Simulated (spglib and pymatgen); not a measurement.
BaYMn2O5: one structure

An unreduced description of a crystal follows.

```yaml
crystal:
  lattice:
    - [2.74628, 5.03431, 5.49522]
    - [-2.47180, -2.22977, 9.01793]
    - [8.73450, 6.85234, 0.83702]
  atoms:
    - { symbol: Ba, position: [0.21563, 0.42583, 0.49210] }
    - { symbol: Ba, position: [0.71563, 0.42583, 0.49210] }
    - { symbol: Mn, position: [0.96220, 0.92583, 0.24553] }
    - { symbol: Mn, position: [0.49263, 0.92583, 0.71510] }
    - { symbol: Mn, position: [0.43863, 0.92583, 0.26910] }
    - { symbol: Mn, position: [0.96906, 0.92583, 0.73867] }
    - { symbol: O, position: [0.70769, 0.92583, 0.00004] }
    - { symbol: O, position: [0.15568, 0.92583, 0.31141] }
    - { symbol: O, position: [0.63696, 0.92583, 0.31141] }
    - { symbol: O, position: [0.25686, 0.44455, 0.19151] }
    - { symbol: O, position: [0.22357, 0.92583, 0.98416] }
    - { symbol: O, position: [0.81302, 0.40711, 0.15407] }
    - { symbol: O, position: [0.67440, 0.40711, 0.79269] }
    - { symbol: O, position: [0.29430, 0.92583, 0.67279] }
    - { symbol: O, position: [0.77558, 0.92583, 0.67279] }
    - { symbol: O, position: [0.11824, 0.44455, 0.83013] }
    - { symbol: Y, position: [0.21563, 0.42583, 0.99210] }
    - { symbol: Y, position: [0.71563, 0.42583, 0.99210] }
```

Determine the space group and list the independent atoms.

Tetragonal, point group 4/mmm, Pearson symbol tP18; the primitive cell holds 18 atoms. Sites, in one of the equivalent choices of origin:

Space group P4/nmm, origin choice 1 (No. 129); a = b = 5.6162 Å, c = 7.8015 Å, α = β = γ = 90.00°

```
atom  site  symmetry       x       y       z
----  ----  --------  ------  ------  ------
Ba      2a      -4m2  0.0000  0.0000  0.0000
Y       2b      -4m2  0.5000  0.5000  0.5000
Mn      2c       4mm  0.5000  0.0000  0.2770
Mn      2c       4mm  0.0000  0.5000  0.2534
O       2c       4mm  0.5000  0.0000  0.0079
O       8j       ..m  0.2594  0.2406  0.3193
```

Structure: Materials Project mp-1182186, relaxed with DFT. By spglib and pymatgen, symprec 0.01 Å.
